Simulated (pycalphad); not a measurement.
An equivalent pycalphad script:

```python
from pycalphad import Database, equilibrium, calculate, variables as v
import numpy as np
db = Database('COST507.tdb')
comps = ['ZN', 'AL', 'VA']
phases = ['FCC_A1', 'HCP_ZN', 'LIQUID']
eq = equilibrium(db, comps, phases, {v.X('AL'): 0.008, v.T: np.arange(850, 299, -20), v.P: 101325, v.N: 1}, output=['HM', 'SM'])
```

All values are pycalphad results on the COST 507 light-alloy database (1999) (1 atm), not direct measurements. The data set is of 1999 and partly superseded. Phase fractions are per mole of atoms. Kinetics are ignored, which matters at the lower temperatures.

Results at three of the temperatures:

```
T = 810.00 K, P = 101325 Pa, N = 1 mol of atoms
G = -43085 J/mol, H = 21906 J/mol, S = 80.24 J/(mol K)  (SER reference)
chemical potentials (J/mol): Zn -42995, Al -54217
phase             fraction      x(Zn)      x(Al)
LIQUID              1.0000     0.9920     0.0080
```

```
T = 490.00 K, P = 101325 Pa, N = 1 mol of atoms
G = -21716 J/mol, H = 5234 J/mol, S = 55.00 J/(mol K)  (SER reference)
chemical potentials (J/mol): Zn -21766, Al -15406
phase             fraction      x(Zn)      x(Al)
HCP_ZN              1.0000     0.9920     0.0080
```

```
T = 450.00 K, P = 101325 Pa, N = 1 mol of atoms
G = -19565 J/mol, H = 4073 J/mol, S = 52.53 J/(mol K)  (SER reference)
chemical potentials (J/mol): Zn -19612, Al -13718
phase             fraction      x(Zn)      x(Al)
HCP_ZN              0.9964     0.9954     0.0046
FCC_A1              0.0036     0.0458     0.9542
```

Changes of the phase set, refined by bisection:

```csv
T (K),phases above,phases below
689.7,LIQUID,HCP_ZN + LIQUID
683.2,HCP_ZN + LIQUID,HCP_ZN
489.8,HCP_ZN,FCC_A1 + HCP_ZN
```

FCC_A1 is fcc; HCP_ZN is hcp (Zn).
